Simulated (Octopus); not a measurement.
System: GeF$_{4}$, SMILES [F][Ge]([F])([F])[F], at its GFN2-xTB geometry (F–Ge 1.67 Å).

Computed with Octopus (real-space grid): LDA, grid spacing 0.16 Å, spheres of 4.5 Å around the atoms, PseudoDojo for F / valence-only HGH without core correction for Ge. Spin-orbit coupling is left out. One setting is varied; the rest stays.

```json
[
 {"Radius (Å)": "2", "total energy (eV)": "-2783.58", "ε(HOMO) (eV)": "-9.671", "grid points": "27097"},
 {"Radius (Å)": "2.5", "total energy (eV)": "-2786.36", "ε(HOMO) (eV)": "-10.583", "grid points": "45238"},
 {"Radius (Å)": "3", "total energy (eV)": "-2786.74", "ε(HOMO) (eV)": "-10.792", "grid points": "69092"},
 {"Radius (Å)": "3.5", "total energy (eV)": "-2786.79", "ε(HOMO) (eV)": "-10.837", "grid points": "99427"},
 {"Radius (Å)": "4.5", "total energy (eV)": "-2786.80", "ε(HOMO) (eV)": "-10.849", "grid points": "182724"},
 {"Radius (Å)": "5.5", "total energy (eV)": "-2786.80", "ε(HOMO) (eV)": "-10.850", "grid points": "301085"},
 {"Radius (Å)": "6.5", "total energy (eV)": "-2786.80", "ε(HOMO) (eV)": "-10.850", "grid points": "460715"}
]
```

Over these rows the total energy spans 3.23 eV. The highest level spans 1.178 eV.
